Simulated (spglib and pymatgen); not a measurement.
Space group Pnma (No. 62); a = 7.8223 Å, b = 3.9454 Å, c = 10.6752 Å, α = β = γ = 90.00°

```json
[
 {"atom": "Li", "site": "4c", "symmetry": ".m.", "x": "0.0091", "y": "0.7500", "z": "0.1100"},
 {"atom": "Nd", "site": "4c", "symmetry": ".m.", "x": "0.1398", "y": "0.2500", "z": "0.3649"},
 {"atom": "Ge", "site": "4c", "symmetry": ".m.", "x": "0.2224", "y": "0.2500", "z": "0.0681"},
 {"atom": "Ge", "site": "4c", "symmetry": ".m.", "x": "0.1562", "y": "0.2500", "z": "0.6831"}
]
```

**Question.** List the spots of the zero-order Laue zone for the beam along [112].

**Answer.** one of each Friedel pair, out to 0.94 1/Å (kinematic intensities, thin crystal, no double diffraction; above 0.5 % of the strongest):

```tsv
hkl	g (1/Å)	d (Å)	I (%)
2 0 -1	0.272	3.672	44
1 1 -1	0.299	3.345	12
3 -1 -1	0.469	2.132	100
3 1 -2	0.496	2.014	3.2
4 0 -2	0.545	1.836	52
2 -2 0	0.568	1.761	73
2 2 -2	0.598	1.673	2.5
5 -1 -2	0.713	1.403	27
5 1 -3	0.743	1.346	85
4 2 -3	0.773	1.294	23
1 -3 1	0.777	1.287	2.2
1 3 -2	0.793	1.260	8.4
3 3 -3	0.897	1.115	5.3
6 -2 -2	0.938	1.066	12
```

Structure: Materials Project mp-1188849, relaxed with DFT. Worked out with spglib and pymatgen to 0.01 Å.
